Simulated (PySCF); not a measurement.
Gas-phase reaction: 2 BF3.NH3 → 2 BF2 + 3 H2 + F2 + N2

Method: PySCF energies (xtb for GFN2) plus ideal-gas RRHO corrections (1 bar). † marks an energy on the PBE0/def2-TZVP geometry and frequencies; other levels use their own. MP2 and CCSD(T) freeze the core. 6-31G* has spherical d functions here. Open shells (unrestricted): BF2 (multiplicity 2); the rest are closed-shell singlets. GFN2 has no spin-polarisation term. B3LYP is the form with VWN-RPA correlation. Adducts (BF3.NH3) have no counterpoise correction, and HF, PBE, BLYP, B3LYP and PBE0 lack dispersion. BF3.NH3: computed as isolated molecules; such fragments, hydroxides, amides, oligomers or adducts are transient or little studied in the gas. MP2 isn't extrapolated to the basis-set limit; its ΔH°(298 K) is 1559.7 kJ in def2-SVP and 1550.7 kJ in def2-TZVPP. CCSD(T) isn't extrapolated to the basis-set limit; its ΔH°(298 K) is 1526.0 kJ in def2-SVP and 1519.4 kJ in def2-TZVPP. The harmonic model lacks anharmonicity and excited electronic states, which grow with temperature; levels with a mode under 35 cm⁻¹ are left out. Internal rotation in BF3.NH3 is treated as a harmonic vibration of one conformer, which makes the entropy rough.

ΔH° and ΔS° at 298 K: B3LYP/6-31G* 1476 kJ, 674 J/K; CCSD(T)/def2-TZVPP† 1519 kJ, 676 J/K; GFN2-xTB 1622 kJ, 659 J/K; HF/def2-TZVP† 1422 kJ, 676 J/K; MP2/def2-SVP† 1560 kJ, 676 J/K; MP2/def2-TZVPP† 1551 kJ, 676 J/K.

Task: With the heat capacities included, give log10 K (1 bar) at 1000, 1200, 1400, 1600, 2000 K from B3LYP/6-31G*, CCSD(T)/def2-TZVPP†, GFN2-xTB, HF/def2-TZVP†, MP2/def2-SVP†, MP2/def2-TZVPP†.

Result: 
| T (K) | B3LYP/6-31G* | CCSD(T)/def2-TZVPP† | GFN2-xTB | HF/def2-TZVP† | MP2/def2-SVP† | MP2/def2-TZVPP† |
|---|---|---|---|---|---|---|
| 1000 | -41.3 | -43.5 | -50.0 | -38.4 | -45.6 | -45.1 |
| 1200 | -28.4 | -30.3 | -35.9 | -26.0 | -32.0 | -31.6 |
| 1400 | -19.3 | -20.8 | -25.9 | -17.2 | -22.4 | -22.0 |
| 1600 | -12.5 | -13.8 | -18.4 | -10.7 | -15.1 | -14.9 |
| 2000 | -3.0 | -4.1 | -8.0 | -1.6 | -5.2 | -4.9 |
